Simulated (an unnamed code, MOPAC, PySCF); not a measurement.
Constitutional and geometric isomers with formula C2H2Cl2. All species are isolated molecules in the gas phase. Strings in code marks are SMILES.

Quantity: vertical ionisation energy (energy after one electron is removed minus that of the parent at the parent's geometry), in eV. The restricted reference of `C=C(Cl)Cl`, `Cl/C=C/Cl` and `Cl/C=C\Cl` is unstable towards unrestricted orbitals.

Level 1: frozen-core CCSD(T)/cc-pVTZ // r2SCAN-D4/def2-TZVP (unnamed code)
Level 2: PBE-D3(BJ)/def2-TZVP // r2SCAN-D4/def2-TZVP (PySCF)
Level 3: SVWN5/6-31G* // r2SCAN-D4/def2-TZVP (PySCF)
Level 4: minus the HOMO energy of PM3 // r2SCAN-D4/def2-TZVP (MOPAC)

| species | level 1 | level 2 | level 3 | level 4 |
|---|---|---|---|---|
| `C=C(Cl)Cl` | 9.95 | 9.56 | 9.69 | 9.86 |
| `Cl/C=C/Cl` | 9.72 | 9.31 | 9.43 | 9.69 |
| `Cl/C=C\Cl` | 9.74 | 9.36 | 9.47 | 9.62 |
